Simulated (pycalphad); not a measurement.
Computed with pycalphad from the COST 507 light-alloy database (1999), at 1 atm. These are 1990s assessments: newer ones move some temperatures and phases. Phase fractions are per mole of atoms.

Problem. Give the equilibrium state of Al-87.64W (wt.%) at 650 K.

Solution. 
```
T = 650.00 K, P = 101325 Pa, N = 1 mol of atoms
G = -30081 J/mol, H = 2196 J/mol, S = 49.66 J/(mol K)  (SER reference)
chemical potentials (J/mol): Al -35123, W -25237
phase             fraction      x(Al)       x(W)
AL4W                0.5928     0.8000     0.2000
BCC_A2              0.4072     0.0387     0.9613
```

Problem. Give the equilibrium state of Al-87.64W (wt.%) at 1850 K.

Solution. AL2W, fraction 0.685, with 77.3 W wt.%; BCC_A2, fraction 0.315, with 98.3 W wt.%.

Database names, with the compositions (at.%) that they take in these runs: AL2W: Al 67 W 33; AL4W: Al 80 W 20. BCC_A2 is bcc.
